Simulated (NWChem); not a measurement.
|  | SMILES | formula | geometry optimised at |
|---|---|---|---|
| A | C[O][Ge][SH] | CH4GeOS, singlet | PBE0/def2-SVP |
| B | C[O][Pb][SH] | CH4OPbS, singlet | PBE0/def2-SVP |
| C | [GaH2][F] | GaH2F | B3LYP/6-31G* (spherical d) |
| D | BF | BH2F | B3LYP/6-31G* (spherical d) |

Q: Rank by vertical ionisation energy (ΔSCF), lowest first, as NWChem gives it at PBE/def2-SVP; def2 core potentials past Kr. Flexible species stand in one conformer each, which need not be the lowest.

A: B (8.45 eV), A (8.80 eV), C (11.06 eV), D (12.05 eV)
